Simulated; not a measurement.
Output of an unnamed-code run (abridged):

```
WARN basis.ecutwfc = 420 eV, the default
WARN dft: RAYON_NUM_THREADS=1 ignored (pool sized by the plan → 1); use --threads N
scf.n_bands auto-derived: 65 (N_el = 94.0; filled up to band 47; 64 by the electrons, moments and atoms)
Pseudopotentials: kind: paw
Pseudopotential: Ta, paw, valence charge 13
Pseudopotential: Co, paw, valence charge 17
Crystal: 6 atoms, lattice volume = 74.577 Å³
Basis set: ecut = 420 eV, 1459 PW (Γ)
Bands: 65, of which v1, the nominal top of the filled ones, is band 47 counted from 1 (46 counted from 0)
Symmetry: 48 space group operations
Space group: Fd-3m (ITA 227), of the structure as read, at distance tolerance 4.2e-5 Å
Magnetic group: BNS 227.128 (UNI 1630), of the structure as read, at distance tolerance 4.2e-5 Å
k-points: 56 of 1331
PAW frozen core: Ta, regenerated for the run's functional, and the local potential with it
PAW frozen core: Co, regenerated for the run's functional, and the local potential with it
Initial density: superposition of atomic densities (chi_scale 0.1, normalization cell)
Starting moments: Σ|m| = 12 μB on 4 of 6 sites
Initial wavefunctions: pseudopotential atomic-orbital guess
Eigensolver: davidson
Functional: x = slater, c = lda
SCF iter   1: F=—  HF=-39621.510298 eV  |F-HF|=—  |Δ(HF+E_count)|=         —  Δρ=2.89e-1 (↑2.89e-1 ↓1.63e-1)  dr2=8.88e0  dr2_m=3.41e1  M=2.911 μB ∫|m|=3.427 μB  β_m=0.30  ethr=3.10e-3  ⟨swp⟩=5.5  Hψ=23051  notcnv=0  defer=67
Mixer restart at iter 1: flushing history
all-band conjugate gradients solve this SCF's bands
preconditioner: auto → Kerker (q_TF=auto, 2.836 Å⁻¹)
spin=Collinear: Kerker preconditioning applied to the charge; magnetization (m = ρ↑ − ρ↓) channel mixes plain (no charge-response kernel on spin).
SCF iter   2: F=—  HF=-39616.392693 eV  |F-HF|=—  |Δ(HF+E_count)|=    5.12e0  Δρ=1.77e-1 (↑1.72e-1 ↓1.77e-1)  dr2=3.65e0  dr2_m=2.04e1  M=2.328 μB ∫|m|=2.880 μB  β_m=0.64  ethr=3.10e-3  ⟨swp⟩=2.0  Hψ=12318  notcnv=0  defer=492
   [... lines left out ...]
SCF iter  10: F=—  HF=-39618.266934 eV  |F-HF|=—  |Δ(HF+E_count)|=   3.12e-6  Δρ=2.23e-5 (↑2.23e-5 ↓1.58e-5)  dr2=9.37e-7  dr2_m=1.07e-8  M=0.000 μB ∫|m|=0.000 μB  β_m=0.99  ethr=3.16e-8  ⟨swp⟩=1.5  Hψ=8247  notcnv=0  defer=495
SCF iter  11: F=—  HF=-39618.266934 eV  |F-HF|=—  |Δ(HF+E_count)|=   7.11e-8  Δρ=4.39e-6 (↑4.39e-6 ↓2.04e-6)  dr2=1.98e-8  dr2_m=4.65e-9  M=0.000 μB ∫|m|=0.000 μB  β_m=0.99  ethr=9.97e-10  ⟨swp⟩=2.1  Hψ=8956  notcnv=0  defer=495
SCF iter  12: F=—  HF=-39618.266934 eV  |F-HF|=—  |Δ(HF+E_count)|=  8.66e-10  Δρ=1.27e-6 (↑5.35e-7 ↓1.27e-6)  dr2=1.15e-9  dr2_m=1.56e-10  M=-0.000 μB ∫|m|=0.000 μB  β_m=0.93  ethr=2.11e-11  ⟨swp⟩=2.1  Hψ=11083  notcnv=0  defer=495
SCF iter  13: F=-39618.266934 eV  HF=-39618.266934 eV  |F-HF|=5.09e-10  |Δ(HF+E_count)|=  2.11e-10  Δρ=4.75e-7 (↑4.75e-7 ↓3.60e-7)  dr2=4.96e-10  dr2_m=3.66e-12  M=-0.000 μB ∫|m|=0.000 μB  ethr=1.22e-12  ⟨swp⟩=7.6  Hψ=24984  notcnv=0
SCF 1 converged in 13 iterations: F = -39618.266934 eV  dr2 = 4.96e-10
Crystal: 6 atoms, lattice volume = 74.577 Å³
Starting moments: Σ|m| = 18 μB on 6 of 6 sites
SCF iter   1: F=—  HF=-39615.590288 eV  |F-HF|=—  |Δ(HF+E_count)|=         —  Δρ=1.84e-1 (↑1.75e-1 ↓1.84e-1)  dr2=1.28e1  dr2_m=2.09e1  M=6.031 μB ∫|m|=6.118 μB  β_m=0.30  ethr=3.10e-3  ⟨swp⟩=5.6  Hψ=22956  notcnv=0  defer=18
preconditioner: auto → Kerker (q_TF=auto, 2.836 Å⁻¹)
spin=Collinear: Kerker preconditioning applied to the charge; magnetization (m = ρ↑ − ρ↓) channel mixes plain (no charge-response kernel on spin).
SCF iter   2: F=—  HF=-39616.478294 eV  |F-HF|=—  |Δ(HF+E_count)|=   8.88e-1  Δρ=1.44e-1 (↑1.44e-1 ↓9.55e-2)  dr2=3.17e0  dr2_m=9.44e0  M=6.229 μB ∫|m|=6.341 μB  β_m=0.30  ethr=3.10e-3  ⟨swp⟩=2.0  Hψ=9470  notcnv=0  defer=562
SCF iter   3: F=—  HF=-39616.941011 eV  |F-HF|=—  |Δ(HF+E_count)|=   4.63e-1  Δρ=1.10e-1 (↑1.00e-1 ↓1.10e-1)  dr2=3.55e0  dr2_m=7.28e0  M=5.152 μB ∫|m|=5.304 μB  β_m=0.30  ethr=3.10e-3  ⟨swp⟩=2.1  Hψ=10370  notcnv=0  defer=562
SCF iter   4: F=—  HF=-39617.205909 eV  |F-HF|=—  |Δ(HF+E_count)|=   2.65e-1  Δρ=6.79e-2 (↑6.79e-2 ↓4.96e-2)  dr2=1.37e0  dr2_m=2.18e0  M=5.865 μB ∫|m|=5.998 μB  β_m=0.30  ethr=3.10e-3  ⟨swp⟩=2.2  Hψ=9699  notcnv=0  defer=566
SCF iter   5: F=—  HF=-39617.392499 eV  |F-HF|=—  |Δ(HF+E_count)|=   1.87e-1  Δρ=6.17e-2 (↑5.78e-2 ↓6.17e-2)  dr2=6.82e-2  dr2_m=2.43e0  M=4.876 μB ∫|m|=5.061 μB  β_m=0.30  ethr=1.46e-3  ⟨swp⟩=2.0  Hψ=7781  notcnv=0  defer=561
SCF iter   6: F=—  HF=-39617.608633 eV  |F-HF|=—  |Δ(HF+E_count)|=   2.16e-1  Δρ=4.94e-2 (↑4.94e-2 ↓4.55e-2)  dr2=5.80e-2  dr2_m=1.53e0  M=4.618 μB ∫|m|=4.821 μB  β_m=0.30  ethr=7.26e-5  ⟨swp⟩=2.2  Hψ=10525  notcnv=0  defer=532
SCF iter   7: F=—  HF=-39617.748331 eV  |F-HF|=—  |Δ(HF+E_count)|=   1.40e-1  Δρ=4.86e-2 (↑4.29e-2 ↓4.86e-2)  dr2=5.06e-2  dr2_m=1.43e0  M=4.068 μB ∫|m|=4.318 μB  β_m=0.30  ethr=6.17e-5  ⟨swp⟩=1.3  Hψ=7153  notcnv=0  defer=515
   [... lines left out ...]
spin-set hold released at iteration 11 (site moments contracting)
iter 23 did not close the SCF: its close was put off for a magnetic moment that had not settled (scf_convergence_deferred on its scf_iter line)
WARN: the starting moments were not kept: the SCF closed with an absolute magnetisation of 1.6e-5 μB, where they sum to 12 μB in size (4 sites) …
Absolute magnetization: 0.0000 μB (∫|ρ↑−ρ↓|, with the PAW one-centre terms)
Free energy (F): -39618.266934 eV
Fermi energy:    19.935479 eV
   [... lines left out ...]
--- Stress (GPa, compression-positive) ---
      -11.262806       0.000000       0.000000
        0.000000     -11.262806      -0.000000
        0.000000      -0.000000     -11.262806
  P = ⅓ Tr σ = -11.2628 GPa (-112.628 kbar)
  The stress holds the Pulay correction. Without it, at fixed plane waves, as pw.x and ABINIT print it: P = -11.4525 GPa
--- Band table (eV; the first three rows and the last of 112) ---
  k-point 0 ↑: bands = ["-74.3414", "-74.2679", "-74.2679", "-74.2679", "-47.9353", "-47.8475", "-38.3727", "-38.1000", "-38.1000", "-38.1000", "-38.0048", "-38.0048", "-37.8422", "-37.8422", "-37.8422", "-37.8389", "-37.8389", "-37.8389", [...]
  k-point 1 ↑: bands = ["-74.3403", "-74.2690", "-74.2679", "-74.2679", "-47.9340", "-47.8489", "-38.3665", "-38.0988", "-38.0972", "-38.0972", "-38.0034", "-38.0034", "-37.8498", "-37.8447", "-37.8447", "-37.8406", "-37.8406", "-37.8388", [...]
  k-point 2 ↑: bands = ["-74.3371", "-74.2722", "-74.2679", "-74.2679", "-47.9303", "-47.8526", "-38.3491", "-38.0950", "-38.0897", "-38.0897", "-37.9988", "-37.9988", "-37.8715", "-37.8565", "-37.8565", "-37.8410", "-37.8410", "-37.8388", [...]
  k-point 55 ↓: bands = ["-74.3081", "-74.3013", "-74.2680", "-74.2680", "-47.8959", "-47.8876", "-38.1983", "-38.1619", "-38.0249", "-38.0205", "-37.9807", "-37.9644", "-37.9459", "-37.9357", "-37.8802", "-37.8797", "-37.8793", "-37.8588", [...]
```

The structure:

```xyz
6
Lattice="0.0000 3.3409 3.3409 3.3409 0.0000 3.3409 3.3409 3.3409 0.0000" Properties=species:S:1:pos:R:3 pbc="T T T"
Ta     5.0113     5.0113     5.0113
Ta     3.3409     3.3409     3.3409
Co     2.5056     0.8352     2.5056
Co     0.8352     0.8352     0.8352
Co     0.8352     2.5056     2.5056
Co     2.5056     2.5056     0.8352
```
Moments meant for the start (each program seeds them in its own way; μB, in the order of the atoms Ta Ta Co Co Co Co): 0.0 0.0 3.0 3.0 3.0 3.0.

Question: Write an input that gives this output.

Answer: Other spellings and defaults could give the same log, and not every line can be read from it. The input that was run (DFT, LDA (PW92), plane waves, default PAW files made with PBE):

Input for a build of the unnamed code from before 0.2:
```yaml
# TaCo2
crystal:
  lattice:
    - [0.000000, 3.340860, 3.340860]
    - [3.340860, 0.000000, 3.340860]
    - [3.340860, 3.340860, 0.000000]
  atoms:
    - { symbol: Ta, position_ang: [5.011290, 5.011290, 5.011290] }
    - { symbol: Ta, position_ang: [3.340860, 3.340860, 3.340860] }
    - { symbol: Co, position_ang: [2.505645, 0.835215, 2.505645], spin: 3.0 }
    - { symbol: Co, position_ang: [0.835215, 0.835215, 0.835215], spin: 3.0 }
    - { symbol: Co, position_ang: [0.835215, 2.505645, 2.505645], spin: 3.0 }
    - { symbol: Co, position_ang: [2.505645, 2.505645, 0.835215], spin: 3.0 }
kpoints:
  mp_grid:
    grid: [11, 11, 11]
hamiltonian:
  xc: lda
  pseudopotentials:
    kind: paw
magnetization:
  spin_polarized: true
scf:
  occupations:
    method: fermi_dirac
    width: 0.136
output:
  forces: true
  eigenvalues: true
  stress: true
```

The starting cell comes from a database of computed structures (which also holds hypothetical and non-ambient phases and stackings), without a prior relaxation at this level. Spin-orbit coupling is off. The starting moments vanished: the run ended non-magnetic, which need not be the lowest state. The program warned that a starting moment was not kept. With a pressure of about -11 GPa the cell is away from its equilibrium volume at this level. The unnamed code's pressure includes its estimate of the finite-basis (Pulay) stress.

The unnamed code is a program for electronic structure.
